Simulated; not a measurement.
**Convergence study of zone-centre phonons against the mesh for TaS (P-6m2, 2 atoms in the cell)**

```
CELL_PARAMETERS angstrom
      3.26449     0.00000     0.00000
     -1.63224     2.82713     0.00000
      0.00000     0.00000     3.31605
ATOMIC_POSITIONS crystal
  Ta 0.66667 0.33333 0.00000
  S  0.00000 0.00000 0.50000
```

Method: LDA (PW92), default PAW files made with PBE (plane waves).

Base settings: basis.ecutwfc = 420 eV; kpoints.mp_grid.grid = 12 12 10; hamiltonian.xc = lda; hamiltonian.pseudopotentials = {kind: paw} (the program's default PAW files); scf.occupations.method = gaussian; scf.occupations.width = 0.1 eV.

In this ladder: phonons.method = dfpt.

Frequencies are those of the unrelaxed cell, without the LO-TO term of polar crystals.

Only quantities that move along the ladder and can be compared are tabulated.

Core times come from one kind of shared machine, to one figure; runs under 30 s give none.

The starting cell comes from a database of computed structures (which also holds hypothetical and non-ambient phases and stackings), without a prior relaxation at this level. Its lattice was rescaled by up to half a per cent. Spin polarisation is off; with an odd number of electrons in the cell that forces a metal, and a magnetic state may lie lower. In the base run, with a pressure of about -8 GPa the cell is away from its equilibrium volume at this level.

| kpoints.mp_grid.grid | highest zone-centre frequency (cm⁻¹) | core time / last (rough) |
|---|---|---|
| 3 3 3 | 394.4 | – |
| 4 4 3 | 374.9 | – |
| 5 5 4 | 323.7 | – |
| 6 6 5 | 335.9 | – |
| 7 7 6 | 328.6 | – |
| 9 9 8 | 325.8 | – |
| 11 11 10 | 343.3 | 0.10 |
| 14 14 12 | 334.6 | 0.1 |
| 17 17 15 | 331.8 | 0.3 |
| 21 21 18 | 330.7 | 0.4 |
| 26 26 23 | 335.7 | 1 |

Coarsest kpoints.mp_grid.grid that holds the highest zone-centre frequency within 2 cm⁻¹: not settled: the last two steps still differ by 5.0 cm⁻¹, over half the tolerance, so the ladder does not show it.

Keys are those of the program.
